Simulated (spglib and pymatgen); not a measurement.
A powder of Nb₃Fe₃N is cubic.

Simulated powder pattern, Cu Kα, λ = 1.54184 Å (kinematic, ideal powder, no thermal factors, no anomalous dispersion; the 18 strongest lines at most, above 1 %, up to 2θ = 90°):

```csv
2θ (°),I/Imax (%)
26.16,2.1
31.68,11
34.61,18
39.06,43
41.54,100
45.42,39
48.34,8.6
53.83,7.2
58.33,9.4
63.23,5.4
67.92,12
70.77,38
72.46,9.2
76.88,4.6
77.43,1.5
85.53,17
88.20,5.4
89.81,7.9
```

Q: Index the lines and give the lattice centring and cell parameters.

A: Centring F, a = 11.297 Å, b = 11.297 Å, c = 11.297 Å, α = 90.00°, β = 90.00°, γ = 90.00°. Lines: 26.16° (311), 31.68° (400), 34.61° (331), 39.06° (422), 41.54° (511)+(333), 45.42° (440), 48.34° (442), 53.83° (622), 58.33° (551)+(711), 63.23° (731)+(553), 67.92° (733), 70.77° (822)+(660), 72.46° (555)+(751), 76.88° (753)+(911), 77.43° (842), 85.53° (933)+(771), 88.20° (10 2 0)+(862), 89.81° (773)+(951). The structure behind the pattern has space group Fd-3m, origin choice 1 (No. 227); the lines alone need not fix it.

Coordinates from mp-1194201 of the Materials Project (computed, not measured). Analysis: spglib and pymatgen, 0.01 Å.
